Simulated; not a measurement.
Input (PBE0/def2-SVP):

Input for the program:
```yaml
crystal:
  periodic: [false, false, false]
  atoms:
    - {symbol: C, position_ang: [0.41466782, 0.50158874, 0.00509006]}
    - {symbol: C, position_ang: [0.07856360, -0.84556659, -0.00881808]}
    - {symbol: O, position_ang: [0.64057280, 1.63119465, 0.01676927]}
    - {symbol: O, position_ang: [-1.12649914, -1.18078062, -0.01193652]}
    - {symbol: H, position_ang: [0.92802219, -1.53944518, -0.01629389]}
basis:
  gaussian:
    orbitals: def2-SVP
hamiltonian:
  xc: {name: PBE0}
magnetization: {spin_polarized: true, initial_magnetization: 1}
```

Output:

```
Functional definition: PBE0
integrals: 0.02 GiB planned
597 factors; integrals over basis functions are off by at most 1.4e-3 eV
mean field: 0.22 GiB planned
mean field evaluation 1: about -6166.1811 eV, gradient 3.2e1 eV
mean field evaluation 2: about -6138.1176 eV, gradient 8.7e1 eV
mean field evaluation 4: about -6169.8229 eV, gradient 1.0e1 eV
mean field evaluation 8: about -6170.4088 eV, gradient 1.1e0 eV
mean field evaluation 16: about -6170.4185 eV, gradient 1.5e-3 eV
mean field -6170.41845064 eV, -226.7586956012 hartree, gradient 2.8e-5 eV, S^2 0.761582; 0 other end points of the search recorded, 0 dependent functions left out
reference -6170.41846359 eV, -226.7586960772 hartree; 15, 14 occupied and 46, 47 virtual orbitals, 597 factors
Total energy: -6170.41846359 eV, -226.7586960772 hartree
```

It need not be the lowest isomer of its formula.
